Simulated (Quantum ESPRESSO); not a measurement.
Electric field gradients in Cs3ScBr6

```
Cs3ScBr6
1.0
    0.00000     6.07706     6.07706
    6.07706     0.00000     6.07706
    6.07706     6.07706     0.00000
Cs Sc Br
3 1 6
Direct
  0.75000   0.75000   0.75000
  0.25000   0.25000   0.25000
  0.50000   0.50000   0.50000
  0.00000   0.00000   0.00000
  0.78084   0.21916   0.21916
  0.21916   0.78084   0.78084
  0.21916   0.78084   0.21916
  0.78084   0.21916   0.78084
  0.21916   0.21916   0.78084
  0.78084   0.78084   0.21916
```
The geometry is a computed Materials Project entry, not a measured one. It is Cs3ScBr6 in Fm-3m; whether this form has been observed was not checked. Stability against distortions was not tested. The run has no spin polarisation.

Computed: field gradients by a PBE PAW density (pw.x of a modified build of Quantum ESPRESSO, JTH datasets) with the all-electron reconstruction of Petrilli and co-workers, 20 Ha, k-mesh 3×3×3 through Γ.

```json
[
 {"site": "Cs1 (atoms 1, 2)", "site symmetry": "-43m", "Vzz (10²¹ V/m²)": "0", "η_Q": "–", "∣C_Q∣ (MHz)": "0 (¹³³Cs)"},
 {"site": "Cs2 (atom 3)", "site symmetry": "m-3m", "Vzz (10²¹ V/m²)": "0", "η_Q": "–", "∣C_Q∣ (MHz)": "0 (¹³³Cs)"},
 {"site": "Sc (atom 4)", "site symmetry": "m-3m", "Vzz (10²¹ V/m²)": "0", "η_Q": "–", "∣C_Q∣ (MHz)": "0 (⁴⁵Sc)"},
 {"site": "Br (atoms 5, 6, 7, 8, 9, 10)", "site symmetry": "4mm", "Vzz (10²¹ V/m²)": "11.01", "η_Q": "0.00", "∣C_Q∣ (MHz)": "83.3 (⁷⁹Br)"}
]
```

Quadrupole moments taken as inputs (sizes, barn, from the tables of PySCF and pymatgen): ¹³³Cs 0.00343, ⁴⁵Sc 0.22, ⁷⁹Br 0.313.

Principal values are ordered |Vxx| ≤ |Vyy| ≤ |Vzz|, η = (Vxx − Vyy)/Vzz, and C_Q = eQVzz/h is given by its size. Cores are frozen. Against all-electron runs on small test molecules, this scheme's |Vzz| missed by −5 % on Br.
